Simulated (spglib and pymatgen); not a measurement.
## Lu₇Te in Cmcm

Space group Cmcm (No. 63); a = 3.7466 Å, b = 12.2284 Å, c = 19.7466 Å, α = β = γ = 90.00°

```csv
atom,site,symmetry,x,y,z
Lu,8f,m..,0.0000,0.0177,0.6083
Lu,8f,m..,0.0000,0.2460,0.1450
Lu,8f,m..,0.0000,0.6434,0.0119
Lu,4c,m2m,0.0000,0.5620,0.2500
Te,4c,m2m,0.0000,0.1479,0.7500
```

All Lu atoms are moved by 0.15 Å along [001], the rest is kept.

Problem. Which space group has the crystal after this change?

Solution. Orthorhombic, point group mm2 (order 4, from 8), Pearson symbol oS32. Geometry alone; nothing is said of energy. Sites in one of the equivalent settings:

Space group Cmc2₁ (No. 36); a = 3.7466 Å, b = 12.2284 Å, c = 19.7466 Å, α = 90.00°, β = 90.00°, γ = 90.00°

| atom | site | symmetry | x | y | z |
|---|---|---|---|---|---|
| Lu | 4a | m.. | 0.0000 | 0.0177 | 0.8993 |
| Lu | 4a | m.. | 0.0000 | 0.0177 | 0.6159 |
| Lu | 4a | m.. | 0.0000 | 0.2460 | 0.3626 |
| Lu | 4a | m.. | 0.0000 | 0.2460 | 0.1526 |
| Lu | 4a | m.. | 0.0000 | 0.6434 | 0.4957 |
| Lu | 4a | m.. | 0.0000 | 0.6434 | 0.0194 |
| Lu | 4a | m.. | 0.0000 | 0.5620 | 0.2576 |
| Te | 4a | m.. | 0.0000 | 0.1479 | 0.7500 |

Coordinates from mp-542388 of the Materials Project (computed, not measured). (spglib and pymatgen; tolerance 0.01 Å.)
